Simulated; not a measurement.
A set of related cells and their band gap.

Cell A: B (R-3m), 12 atoms in the cell, k-point mesh 8×8×8 on the run's own vectors.
```
B
1.0
   -2.44918     4.24211     0.00000
   -4.89836     0.00000     0.00000
   -2.44918     1.41404     4.18189
B
12
Direct
  0.65407   0.01028   0.32537
  0.34593   0.98972   0.67463
  0.01028   0.01028   0.32537
  0.98972   0.98972   0.67463
  0.01028   0.65407   0.32537
  0.98972   0.34593   0.67463
  0.63062   0.22103   0.92732
  0.36938   0.77897   0.07268
  0.22103   0.22103   0.92732
  0.77897   0.77897   0.07268
  0.22103   0.63062   0.92732
  0.77897   0.36938   0.07268
```

Cell B: B (Pnnm), 28 atoms in the cell; this is a cell whose start was taken from, or built on, an entry of a structure database, and that this text hasn't matched to a measured one, k-point mesh 7×6×5 on the run's own vectors.
```
B
1.0
    5.04019     0.00000     0.00000
    0.00000     5.60767     0.00000
    0.00000     0.00000     6.92354
B
28
Direct
  0.65280   0.90736   0.29100
  0.34720   0.09264   0.70900
  0.34720   0.09264   0.29100
  0.65280   0.90736   0.70900
  0.15280   0.59264   0.20900
  0.84720   0.40736   0.79100
  0.84720   0.40736   0.20900
  0.15280   0.59264   0.79100
  0.14793   0.77126   0.00000
  0.85207   0.22874   0.00000
  0.64793   0.72874   0.50000
  0.35207   0.27126   0.50000
  0.83565   0.99189   0.50000
  0.16435   0.00811   0.50000
  0.33565   0.50811   0.00000
  0.66435   0.49189   0.00000
  0.33938   0.78110   0.37436
  0.66062   0.21890   0.62564
  0.66062   0.21890   0.37436
  0.33938   0.78110   0.62564
  0.83938   0.71890   0.12564
  0.16062   0.28110   0.87436
  0.16062   0.28110   0.12564
  0.83938   0.71890   0.87436
  0.17015   0.52070   0.50000
  0.82985   0.47930   0.50000
  0.67015   0.97930   0.00000
  0.32985   0.02070   0.00000
```

Cell C: B (P4₂/nnm), 50 atoms in the cell; this is a cell whose start was taken from, or built on, an entry of a structure database, and that this text hasn't matched to a measured one, k-point mesh 4×4×7 on the run's own vectors.
```
CELL_PARAMETERS angstrom
      8.84248     0.00000     0.00000
      0.00000     8.84248     0.00000
      0.00000     0.00000     4.94643
ATOMIC_POSITIONS crystal
  B  0.32975 0.08631 0.40448
  B  0.41369 0.82975 0.90448
  B  0.67025 0.91369 0.40448
  B  0.58631 0.17025 0.90448
  B  0.32975 0.91369 0.59552
  B  0.41369 0.17025 0.09552
  B  0.67025 0.08631 0.59552
  B  0.58631 0.82975 0.09552
  B  0.17025 0.41369 0.09552
  B  0.08631 0.67025 0.59552
  B  0.82975 0.58631 0.09552
  B  0.91369 0.32975 0.59552
  B  0.17025 0.58631 0.90448
  B  0.08631 0.32975 0.40448
  B  0.82975 0.41369 0.90448
  B  0.91369 0.67025 0.40448
  B  0.22816 0.08277 0.08900
  B  0.41723 0.72816 0.58900
  B  0.77184 0.91723 0.08900
  B  0.58277 0.27184 0.58900
  B  0.22816 0.91723 0.91100
  B  0.41723 0.27184 0.41100
  B  0.77184 0.08277 0.91100
  B  0.58277 0.72816 0.41100
  B  0.27184 0.41723 0.41100
  B  0.08277 0.77184 0.91100
  B  0.72816 0.58277 0.41100
  B  0.91723 0.22816 0.91100
  B  0.27184 0.58277 0.58900
  B  0.08277 0.22816 0.08900
  B  0.72816 0.41723 0.58900
  B  0.91723 0.77184 0.08900
  B  0.12877 0.12877 0.39222
  B  0.37123 0.62877 0.89222
  B  0.87123 0.87123 0.39222
  B  0.62877 0.37123 0.89222
  B  0.12877 0.87123 0.60778
  B  0.37123 0.37123 0.10778
  B  0.87123 0.12877 0.60778
  B  0.62877 0.62877 0.10778
  B  0.24590 0.24590 0.57644
  B  0.25410 0.74590 0.07644
  B  0.75410 0.75410 0.57644
  B  0.74590 0.25410 0.07644
  B  0.24590 0.75410 0.42356
  B  0.25410 0.25410 0.92356
  B  0.75410 0.24590 0.42356
  B  0.74590 0.74590 0.92356
  B  0.00000 0.00000 0.50000
  B  0.50000 0.50000 0.00000
```

All numbers come from an electronic-structure code, plane waves with PAW, its PAW set soft_1, cutoff 500 eV. The structures are at rest with PBE; other levels are single points on them. Neutral cells; Fermi-Dirac smearing of at most 0.05 eV in the solids, energies taken to zero width. The lattices are those relaxed with PBE, so at other levels the solids can be strained. Larger cells are relaxed from a start prepared with the learned potential CHGNet, on a coarser mesh till forces fall under 0.03 eV/Å, which some starts already meet. Cells are local rest points, mostly with their start's symmetry. A dispersion term ran beside these levels; it doesn't touch the electrons. Gaps are highest filled to lowest empty Kohn-Sham level on the run's k-point mesh, states of defects and surfaces included; edges off the mesh make the true gap smaller, and under 0.08 eV counts as none; a gap is called direct where the least direct separation is within 0.02 eV of it.

Predict the band gap (eV) of each cell with r2SCAN.


```csv
cell,r2SCAN
A,1.56 (indirect)
B,1.71
C,none
```

With r2SCAN the value is lowest for C and highest for B.
